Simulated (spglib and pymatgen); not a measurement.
Space group P4/mmm (No. 123); a = 5.6972 Å, b = 5.6972 Å, c = 4.0457 Å, α = 90.00°, β = 90.00°, γ = 90.00°

```json
[
 {"atom": "Sr", "site": "2e", "symmetry": "mmm.", "x": "0.0000", "y": "0.5000", "z": "0.5000"},
 {"atom": "Nb", "site": "1c", "symmetry": "4/mmm", "x": "0.5000", "y": "0.5000", "z": "0.0000"},
 {"atom": "Fe", "site": "1a", "symmetry": "4/mmm", "x": "0.0000", "y": "0.0000", "z": "0.0000"},
 {"atom": "O", "site": "1b", "symmetry": "4/mmm", "x": "0.0000", "y": "0.0000", "z": "0.5000"},
 {"atom": "O", "site": "1d", "symmetry": "4/mmm", "x": "0.5000", "y": "0.5000", "z": "0.5000"},
 {"atom": "O", "site": "4j", "symmetry": "m.2m", "x": "0.2538", "y": "0.2538", "z": "0.0000"}
]
```

### Question
Describe the stacking of atomic layers parallel to (001) and the surface mesh of an ideal cut.

### Answer
Surface mesh 5.697 Å × 5.697 Å, angle 90.0°, area 32.46 Å². The stacking repeats (up to a lateral shift) every 4.046 Å. Layers (atoms within 0.1 Å grouped), per mesh:

```csv
layer,height (Å),atoms,formal charge,gap to next (Å)
1,0.00,Fe Nb O4,0,2.02
2,2.02,O2 Sr2,0,2.02
```

With formal charges Sr +2, Nb +5, Fe +3, O -2: every layer is neutral, Tasker type I (non-polar).

The structure is the DFT-relaxed one (GGA, GGA+U or r2SCAN) of Materials Project entry mp-1218744. By spglib and pymatgen, symprec 0.01 Å.
